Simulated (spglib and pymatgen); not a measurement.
**CsLiBr2: one structure**

Space group P4/nmm, origin choice 1 (No. 129); a = b = 5.181 Å, c = 9.930 Å, α = β = γ = 90.00°

```csv
atom,site,symmetry,x,y,z
Cs,2c,4mm,0.0000,0.5000,0.3000
Li,2c,4mm,0.5000,0.0000,0.0825
Br,2c,4mm,0.5000,0.0000,0.3341
Br,2a,-4m2,0.0000,0.0000,0.0000
```

Question: With the formal charges Cs +1, Li +1, Br -1, give the electrostatic site potentials and the Ewald energy per formula unit.

Answer: Ewald energy -16.07 eV per CsLiBr2 (-1550 kJ/mol). Potentials: Cs (2c) -6.75 V, Li (2c) -9.31 V, Br (2c) 7.39 V, Br (2a) 8.69 V (zero of potential: the cell average). This is the point-charge term alone, without repulsion, polarisation or covalency.

The structure is the DFT-relaxed one (GGA, GGA+U or r2SCAN) of Materials Project entry mp-23057. By spglib and pymatgen, symprec 0.01 Å.
